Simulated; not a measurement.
Band structure of FeCuS2 (P3m1, 4 atoms in the cell).

```
CELL_PARAMETERS angstrom
      3.80574     0.00000     0.00000
     -1.90287     3.29587     0.00000
      0.00000     0.00000     6.25314
ATOMIC_POSITIONS crystal
  Fe 0.00000 0.00000 0.63202
  Cu 0.33333 0.66667 0.35643
  S  0.00000 0.00000 0.26864
  S  0.33333 0.66667 0.74291
```
Moments meant for the start (each program seeds them in its own way; μB, in the order of the atoms Fe Cu S S): 4.0 0.0 0.0 0.0.

Computed with PBEsol, PAW files made with PBE (plane waves).

Settings: kpoints.mp_grid.grid = 7 7 4; hamiltonian.xc = pbesol; hamiltonian.pseudopotentials = {kind: paw} (the program's default PAW files); magnetization.spin_polarized = true; scf.occupations.method = fermi_dirac; scf.occupations.width = 0.0073 Ry; kpoints.band_path.npoints = 8.

The starting cell comes from a database of computed structures (which also holds hypothetical and non-ambient phases and stackings), without a prior relaxation at this level. With one magnetic atom in the cell only a parallel order is possible.

Levels in eV from the Fermi level, bands 23 to 30 of the first spin channel:
| point | 23 | 24 | 25 | 26 | 27 | 28 | 29 | 30 |
|---|---|---|---|---|---|---|---|---|
| Γ | 0.04 | 0.64 | 0.71 | 0.71 | 2.52 | 3.42 | 6.67 | 6.67 |
| M | -1.99 | -1.71 | -0.75 | -0.23 | 3.94 | 4.78 | 5.58 | 7.66 |
| K | -2.19 | -1.34 | -1.21 | -0.90 | 4.98 | 6.28 | 6.82 | 7.29 |
| A | 0.12 | 0.12 | 0.62 | 0.62 | 3.47 | 3.81 | 6.54 | 6.54 |
| L | -1.92 | -1.62 | -0.36 | -0.18 | 3.91 | 4.41 | 5.63 | 5.68 |
| H | -2.40 | -1.02 | -0.77 | -0.61 | 5.11 | 5.66 | 6.17 | 7.13 |

Bands cross the Fermi level along this path, so the cell is metallic at this level.

The net moment of the cell came out as 3.62 μB.

Keys are those of the program.
